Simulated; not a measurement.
Consider Cs vacancy in Cs2CaF4 (I4/mmm), charge state -1. Level of theory: PBE, PAW (plane waves to 420 eV).

Cell of 56 host sites held at the relaxed PBE lattice; the Γ point alone; Fermi-Dirac width 0.01 eV, spin-restricted; finite-size errors left in. Static, classical nuclei. Spin-orbit coupling is left out. The charge state is imposed; whether it is stable for some Fermi level was not computed. Forms of the defect that were not tried may lie lower.

Image 2 of the converged band (one Cs atom jumps into the vacancy from a nearby Cs site), 0.22 eV above the start, with the true forces in eV/Å:

```xyz
55
Lattice="9.115 0.000 0.000 0.000 9.115 0.000 0.000 0.000 15.088" Properties=species:S:1:pos:R:3:forces:R:3 pbc="T T T"
Cs     2.254     6.650     2.163    0.0036    0.0488    0.0067
Cs     6.746     2.262     2.201    0.0108   -0.0046   -0.0123
Cs     6.772     6.794     2.222    0.0113    0.0016   -0.0112
Cs     0.758     0.383     4.713   -0.2210   -0.0322    0.1970
Cs     0.046     4.643     5.234    0.0238    0.0007   -0.0117
Cs     4.799     0.074     5.248   -0.0541   -0.0002   -0.0181
Cs     4.599     4.606     5.224   -0.0052   -0.0085   -0.0026
Ca    -0.086    -0.052    -0.034    0.0126   -0.0110    0.0092
Ca    -0.061     4.475    -0.001   -0.0173   -0.0164   -0.0049
Ca     4.438    -0.043     0.043    0.0000   -0.0148   -0.0119
Ca     4.475     4.475    -0.002    0.0033    0.0030   -0.0023
F      2.175    -0.184    -0.058    0.0206    0.0093   -0.0140
F      2.205     4.566    -0.108    0.0095    0.0155    0.0089
F      6.728    -0.089    -0.085    0.0111    0.0088   -0.0124
F      6.762     4.492    -0.082    0.0048    0.0095   -0.0105
F     -0.197     2.211    -0.093    0.0087    0.0131   -0.0059
F     -0.103     6.764    -0.112    0.0103    0.0099    0.0065
F      4.563     2.214    -0.078    0.0097    0.0135   -0.0012
F      4.467     6.770    -0.061    0.0080    0.0100   -0.0170
F      2.467     2.542     5.363   -0.0139   -0.0316   -0.0066
F      2.346     6.965     5.226   -0.0012   -0.0264    0.0032
F      6.890     2.387     5.257    0.0170   -0.0215   -0.0074
F      6.832     6.812     5.271    0.0089    0.0246   -0.0169
F     -0.265    -0.179     2.191    0.0220    0.0141    0.0098
F     -0.191     4.623     2.251   -0.0016    0.0107    0.0014
F      4.549    -0.193     2.296    0.0423   -0.0075   -0.0175
F      4.634     4.636     2.240   -0.0017    0.0086    0.0016
Cs     0.044     0.063     9.761    0.0085    0.0003    0.0024
Cs     0.042     4.636     9.806    0.0050   -0.0050   -0.0143
Cs     4.615     0.058     9.801   -0.0018   -0.0019   -0.0022
Cs     4.636     4.650     9.788   -0.0010    0.0000   -0.0106
Cs     2.218     2.230    12.902   -0.0011   -0.0021    0.0010
Cs     2.220     6.798    12.830    0.0048    0.0074   -0.0065
Cs     6.759     2.234    12.828    0.0122   -0.0039    0.0063
Cs     6.756     6.791    12.865    0.0050    0.0077    0.0075
Ca     2.379     2.405     7.594    0.0301    0.0026   -0.0007
Ca     2.345     6.958     7.507    0.0283   -0.0054    0.0066
Ca     6.942     2.345     7.528    0.0224    0.0283   -0.0037
Ca     6.925     6.918     7.514    0.0006   -0.0127   -0.0053
F      0.105     2.413     7.532   -0.0150   -0.0292   -0.0133
F      0.081     6.887     7.569   -0.0148    0.0094   -0.0120
F      4.662     2.387     7.631   -0.0012   -0.0089   -0.0112
F      4.631     6.940     7.536   -0.0092   -0.0052    0.0052
F      2.409     0.124     7.476   -0.0195   -0.0046   -0.0013
F      2.383     4.686     7.610   -0.0042   -0.0071    0.0104
F      6.876     0.076     7.599    0.0018    0.0009   -0.0256
F      6.927     4.631     7.573   -0.0035   -0.0072   -0.0008
F     -0.077    -0.048    12.753    0.0071    0.0075    0.0003
F     -0.070     4.476    12.778    0.0112    0.0114    0.0080
F      4.431    -0.051    12.810    0.0158    0.0077   -0.0034
F      4.493     4.502    12.776   -0.0001   -0.0005    0.0110
F      2.335     2.351     9.863   -0.0011   -0.0056    0.0028
F      2.353     7.000     9.788   -0.0035   -0.0071    0.0032
F      6.961     2.354     9.811   -0.0033   -0.0043   -0.0056
F      6.886     6.895     9.812    0.0039    0.0005   -0.0083
```
